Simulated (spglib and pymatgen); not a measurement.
**Bi2Pd(SeO3)4 in P2₁/c**

Space group P2₁/c (No. 14); a = 10.9334 Å, b = 7.3098 Å, c = 8.2485 Å, α = γ = 90.00°, β = 109.79°

| atom | site | symmetry | x | y | z |
|---|---|---|---|---|---|
| Bi | 4e | 1 | 0.0931 | 0.6225 | 0.2440 |
| Pd | 2b | -1 | 0.5000 | 0.5000 | 0.5000 |
| Se | 4e | 1 | 0.1861 | 0.1732 | 0.1377 |
| Se | 4e | 1 | 0.3652 | 0.6676 | 0.1119 |
| O | 4e | 1 | 0.6570 | 0.0967 | 0.1943 |
| O | 4e | 1 | 0.1771 | 0.3823 | 0.4304 |
| O | 4e | 1 | 0.0721 | 0.3550 | 0.0813 |
| O | 4e | 1 | 0.5617 | 0.3789 | 0.3183 |
| O | 4e | 1 | 0.0933 | 0.0114 | 0.1960 |
| O | 4e | 1 | 0.2026 | 0.7154 | 0.0185 |

Question: Expand the sites to the full conventional cell.

Answer: 38 atoms, in fractional coordinates:

```
atom       x       y       z
----  ------  ------  ------
Bi    0.0931  0.6225  0.2440
Bi    0.0931  0.8775  0.7440
Bi    0.9069  0.1225  0.2560
Bi    0.9069  0.3775  0.7560
Pd    0.5000  0.0000  0.0000
Pd    0.5000  0.5000  0.5000
Se    0.1861  0.1732  0.1377
Se    0.1861  0.3268  0.6377
Se    0.8139  0.6732  0.3623
Se    0.8139  0.8268  0.8623
Se    0.3652  0.6676  0.1119
Se    0.3652  0.8324  0.6119
Se    0.6348  0.1676  0.3881
Se    0.6348  0.3324  0.8881
O     0.3430  0.5967  0.3057
O     0.3430  0.9033  0.8057
O     0.6570  0.0967  0.1943
O     0.6570  0.4033  0.6943
O     0.1771  0.1177  0.9304
O     0.1771  0.3823  0.4304
O     0.8229  0.6177  0.5696
O     0.8229  0.8823  0.0696
O     0.0721  0.1450  0.5813
O     0.0721  0.3550  0.0813
O     0.9279  0.6450  0.9187
O     0.9279  0.8550  0.4187
O     0.4383  0.6211  0.6817
O     0.4383  0.8789  0.1817
O     0.5617  0.1211  0.8183
O     0.5617  0.3789  0.3183
O     0.0933  0.0114  0.1960
O     0.0933  0.4886  0.6960
O     0.9067  0.5114  0.3040
O     0.9067  0.9886  0.8040
O     0.2026  0.7154  0.0185
O     0.2026  0.7846  0.5185
O     0.7974  0.2154  0.4815
O     0.7974  0.2846  0.9815
```

Structure: Materials Project mp-1201497, relaxed with DFT. Worked out with spglib and pymatgen to 0.01 Å.
